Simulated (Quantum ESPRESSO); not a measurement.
```
CELL_PARAMETERS angstrom
      0.00000     5.30335     5.30335
      5.30335     0.00000     5.30335
      5.30335     5.30335     0.00000
ATOMIC_POSITIONS crystal
  Rb 0.25000 0.25000 0.25000
  Rb 0.75000 0.75000 0.75000
  Na 0.50000 0.50000 0.50000
  In 0.00000 0.00000 0.00000
  Cl 0.23947 0.76053 0.76053
  Cl 0.76053 0.23947 0.23947
  Cl 0.76053 0.23947 0.76053
  Cl 0.23947 0.76053 0.23947
  Cl 0.76053 0.76053 0.23947
  Cl 0.23947 0.23947 0.76053
```
The cell comes from the Materials Project (a computed structure). It is Rb2NaInCl6 in Fm-3m; whether this form has been observed was not checked. Stability against distortions was not tested.

A lattice sum over point charges, one formal value an element (Rb +1, Na +1, In +3, Cl -1), with no Sternheimer factor, costs far less than a self-consistent run. Taken along the main axis of each site's self-consistent tensor, it gives:

```csv
site,"V along that axis, point charges (a.u.)"
"Cl (atoms 5, 6, 7, 8, 9, 10)",0.047
```

Problem. How do the values of the PAW reconstruction of the field gradient on a scalar-relativistic PBE ground state (a modified build of Quantum ESPRESSO, JTH datasets) compare?

Solution. 
| site | Vzz, PAW (a.u.) | PAW over point charges |
|---|---|---|
| Cl | 1.244 | 26 |
  Cores are frozen. Against all-electron runs on small test molecules, this scheme's |Vzz| missed by −3 to −9 % on Cl.
